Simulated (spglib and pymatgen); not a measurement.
LiH$_{3}$C$_{2}$O$_{5}$: triclinic, a = 3.6060 Å, b = 5.1913 Å, c = 6.1607 Å, α = 79.14°, β = 84.95°, γ = 77.61°.

Task: Compute d for (1 -2 1) and (322) and their interplanar angle.

Result: d(1 -2 1) = 1.732 Å, d(322) = 1.129 Å, angle between normals 69.1°; both lie in the zone [-6 1 8].

Task: Give the spacings of the planes (331) and (3 -1 3) and the angle between them.

Result: d(331) = 1.079 Å, d(3 -1 3) = 0.964 Å, angle between normals 55.4°; both lie in the zone [5 -3 -6].

Task: Compute d for (2 -1 3) and (-1 0 3) and their interplanar angle.

Result: d(2 -1 3) = 1.228 Å, d(-1 0 3) = 1.712 Å, angle between normals 79.9°; both lie in the zone [-3 -9 -1].

Structure: Materials Project mp-1102469, relaxed with DFT. Analysis: spglib and pymatgen, 0.01 Å.
